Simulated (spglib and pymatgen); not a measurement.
Simulated powder pattern, Fe Kα, λ = 1.93735 Å (kinematic, ideal powder, no thermal factors, no anomalous dispersion; the 14 strongest lines at most, above 1 %, up to 2θ = 90°):

```csv
2θ (°),I/Imax (%)
27.19,57
31.04,38
34.82,77
41.73,56
44.73,100
50.07,12
52.91,15
56.09,16
57.90,17
65.50,15
66.97,29
67.74,25
73.70,33
75.82,15
```

**Question.** Pick the candidate that matches the pattern.
(A) BN, P6₃mc (No. 186), a = b = 2.5539 Å, c = 4.2268 Å, α = β = 90.00°, γ = 120.00°
(B) BN, R3m, hexagonal axes (No. 160), a = b = 2.5022 Å, c = 10.1188 Å, α = β = 90.00°, γ = 120.00°
(C) NdB4, P4/mbm (No. 127), a = b = 7.2393 Å, c = 4.1206 Å, α = β = γ = 90.00°
(D) BN, P6₃/mmc (No. 194), a = b = 2.5019 Å, c = 6.8546 Å, α = β = 90.00°, γ = 120.00°

**Answer.** C, NdB4, P4/mbm (No. 127), a = b = 7.2393 Å, c = 4.1206 Å, α = β = γ = 90.00°

Other candidates: BN, DFT-relaxed, Materials Project mp-2653; BN, DFT-relaxed, Materials Project mp-13150; BN, DFT-relaxed, Materials Project mp-629015.

Coordinates from mp-1632 of the Materials Project (computed, not measured). By spglib and pymatgen, symprec 0.01 Å.
